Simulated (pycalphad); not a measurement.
Source of the numbers: pycalphad with the COST 507 light-alloy database (1999); pressure 1 atm. The database dates from 1999; later assessments differ in places, in temperatures and in the compounds included.

Molar enthalpy of Sn-4.59Zn (at.%) in equilibrium (SER reference):

```json
[
 {"T (K)": "650", "H (kJ/mol)": "17.59", "phases": "liquid"},
 {"T (K)": "630", "H (kJ/mol)": "17.02", "phases": "liquid"},
 {"T (K)": "610", "H (kJ/mol)": "16.46", "phases": "liquid"},
 {"T (K)": "590", "H (kJ/mol)": "15.89", "phases": "liquid"},
 {"T (K)": "570", "H (kJ/mol)": "15.32", "phases": "liquid"},
 {"T (K)": "550", "H (kJ/mol)": "14.75", "phases": "liquid"},
 {"T (K)": "530", "H (kJ/mol)": "14.17", "phases": "liquid"},
 {"T (K)": "510", "H (kJ/mol)": "13.59", "phases": "liquid"},
 {"T (K)": "500", "H (kJ/mol)": "13.30", "phases": "liquid"},
 {"T (K)": "490", "H (kJ/mol)": "11.64", "phases": "liquid + bct (Sn)"},
 {"T (K)": "470", "H (kJ/mol)": "4.94", "phases": "bct (Sn) + hcp (Zn)"},
 {"T (K)": "460", "H (kJ/mol)": "4.64", "phases": "bct (Sn) + hcp (Zn)"},
 {"T (K)": "450", "H (kJ/mol)": "4.34", "phases": "bct (Sn) + hcp (Zn)"},
 {"T (K)": "430", "H (kJ/mol)": "3.74", "phases": "bct (Sn) + hcp (Zn)"},
 {"T (K)": "410", "H (kJ/mol)": "3.15", "phases": "bct (Sn) + hcp (Zn)"},
 {"T (K)": "390", "H (kJ/mol)": "2.57", "phases": "bct (Sn) + hcp (Zn)"},
 {"T (K)": "370", "H (kJ/mol)": "2.00", "phases": "bct (Sn) + hcp (Zn)"},
 {"T (K)": "350", "H (kJ/mol)": "1.44", "phases": "bct (Sn) + hcp (Zn)"},
 {"T (K)": "330", "H (kJ/mol)": "0.88", "phases": "bct (Sn) + hcp (Zn)"},
 {"T (K)": "310", "H (kJ/mol)": "0.33", "phases": "bct (Sn) + hcp (Zn)"}
]
```

Cooling from 500 K to 470 K, across the freezing range, releases 8.4 kJ/mol, or 71.9 J/g. The slope is 29 J/(mol K) in the liquid and 30 J/(mol K) just below the solidus, where it includes any heat of precipitation. Liquidus 493 K, solidus 472 K. Changes were sought between steps of 10 K, so a narrower field can be missed.
